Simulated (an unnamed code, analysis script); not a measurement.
# Calculated records

```json
{"subject": "CoSi: how near to magnetism", "lattice_ang": [[4.438, 0.0, 0.0], [0.0, 4.438, 0.0], [0.0, 0.0, 4.438]], "atoms": [["Co", 0.14, 0.14, 0.14], ["Co", 0.36, 0.86, 0.64], ["Co", 0.64, 0.36, 0.86], ["Co", 0.86, 0.64, 0.36], ["Si", 0.843, 0.843, 0.843], ["Si", 0.657, 0.157, 0.343], ["Si", 0.343, 0.657, 0.157], ["Si", 0.157, 0.343, 0.657]], "method": "PBE, PAW set soft_2; collinear runs at fixed total moment and in a field on the spins (and 4 further levels or steps)", "program": "unnamed code and analysis script 1", "settings_of_one_run": "cutoff 420 eV, 9×9×9 k-mesh, Fermi-Dirac occupations, smearing width 0.05 eV", "notes": "The database entry behind the starting cell differs from later determinations by our own check (0.1 to 0.3 % short, probably kX units).", "results": {"state_of_the_free_run": "non-magnetic", "net_moment_of_the_free_run": "0 μB", "energy_of_the_free_run_from_the_state_without_spin": "0 meV a cell", "lowest_of_the_fixed_moments_tried": "M = 0 μB, 0 meV", "dm_db_between_0_and_300_t": "0.108 μB a cell per 1000 T"}}
```

Wall times in the study that this comes from, which may hold more runs than are used here (unnamed code, SCF, CoSi, 8 atoms, cutoff 420 eV), on shared hosts:

| level | k-mesh | hardware | runs | wall time |
| --- | --- | --- | --- | --- |
| PBE, spin-polarised | 8×8×8 | 1 thread of Arm Neoverse V2 | 1 | 67 s |
| PBE, spin-polarised | 9×9×9 | 2 threads of Arm Neoverse V2 | 1 | 29 s |
| PBE | 9×9×9 | 1 thread of Arm Neoverse V2 | 2 | 14 to 15 s each |
| PBE, spin-polarised | 9×9×9 | 1 thread of Arm Neoverse V2 | 13 | 51 s to 3 min each |

[Logs and program files are shortened in this print: banners, set-up blocks, solver, clock and traceback lines can be left out without a mark of their own.]

[Logs are printed without paths, hosts, clocks, repeated set-up lines and the standing remarks that a program may print on its own settings, such as how far it seeks lower states.]

[Hosts, paths, dates, database ids (printed as entryN), source tags and the programs' standing remarks are cut or masked in the printed files.]
